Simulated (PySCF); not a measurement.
Gas-phase reaction: SiCl + 2 ClF ⇌ SiCl3F + F

Method: PySCF energies plus ideal-gas RRHO corrections (1 bar). † marks an energy on the PBE0/def2-TZVP geometry and frequencies. MP2 freezes the core. Open shells (unrestricted): SiCl (multiplicity 2), F (multiplicity 2); the rest are closed-shell singlets. Spin-orbit splitting is ignored; it lowers the true energy and changes the entropy of SiCl, F. B3LYP is the form with VWN-RPA correlation. MP2 isn't extrapolated to the basis-set limit.

```
level               ΔH°(298 K), kJ
------------------  --------------
B3LYP/def2-TZVP†               [?]
MP2/def2-TZVPP†               -893
PBE0/def2-QZVP†                [?]
ωB97M-V/def2-TZVP†            -846
ωB97X-V/def2-TZVP†            -854
```

Complete the blanks.


- B3LYP/def2-TZVP†, ΔH°(298 K), kJ: -796
- PBE0/def2-QZVP†, ΔH°(298 K), kJ: -833
